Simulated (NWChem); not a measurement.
Species: C₃H₄ClF; SMILES C1C(Cl)(C1)F

```xyz
9

F      1.5144    -0.4633     0.0000
C      0.1733    -0.2439     0.0000
Cl    -0.1814     1.5014     0.0000
C     -0.6847    -1.1845    -0.7675
C     -0.6847    -1.1845     0.7675
H     -1.5559    -0.7924    -1.2819
H     -0.1724    -1.9981    -1.2733
H     -1.5559    -0.7924     1.2819
H     -0.1724    -1.9981     1.2733
```
Atoms are numbered in this order, from 1.

Program: NWChem. Pople sets run with spherical d functions. All runs use the structure optimised with B3LYP/6-31G* (spherical d). Level: B3LYP/6-31G* with SMD (1 M gas to 1 M solution), gas-phase geometry.

For solvent toluene:

```
Quantity                                     Result
-------------------------------------------  ------
solvation free energy (kcal/mol)               -4.3
cavity-dispersion-structure term (kcal/mol)    -2.3
dipole in solution (D)                         2.57
```

Question: How do the values read with solvent water instead?

Answer: 
| Quantity | Result |
|---|---|
| solvation free energy (kcal/mol) | -1.0 |
| cavity-dispersion-structure term (kcal/mol) | 2.6 |
| dipole in solution (D) | 2.86 |
